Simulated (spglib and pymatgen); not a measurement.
# CdHg4Se5: one structure

This cell was written in a non-standard basis with a shifted origin.

```
CELL_PARAMETERS angstrom
     14.71803     1.58777     5.96366
     27.41225     9.10383    12.05237
    -42.24164   -14.10017   -15.18810
ATOMIC_POSITIONS crystal
  Cd 0.43938 0.98438 0.72293
  Hg 0.43938 0.58427 0.72293
  Hg 0.43938 0.38449 0.72293
  Hg 0.43938 0.78441 0.72293
  Hg 0.43938 0.18435 0.72293
  Se 0.93938 0.93508 0.22293
  Se 0.93938 0.73438 0.22293
  Se 0.93938 0.53368 0.22293
  Se 0.93938 0.13438 0.22293
  Se 0.93938 0.33438 0.22293
```

Task: Reduce this cell to its standard setting and name the space group.

Result: Tetragonal, point group -42m, Pearson symbol tI20; the primitive cell holds 10 atoms. Sites, in one of the equivalent choices of origin:

Space group I-4m2 (No. 119); a = b = 4.4303 Å, c = 31.2981 Å, α = β = γ = 90.00°

```tsv
atom	site	symmetry	x	y	z
Cd	2b	-4m2	0.0000	0.0000	0.5000
Hg	4e	2mm.	0.0000	0.0000	0.0999
Hg	4e	2mm.	0.0000	0.0000	0.3000
Se	2d	-4m2	0.5000	0.0000	0.2500
Se	4f	2mm.	0.0000	0.5000	0.1500
Se	4f	2mm.	0.5000	0.0000	0.0493
```

Coordinates from mp-1226731 of the Materials Project (computed, not measured). Analysis: spglib and pymatgen, 0.01 Å.
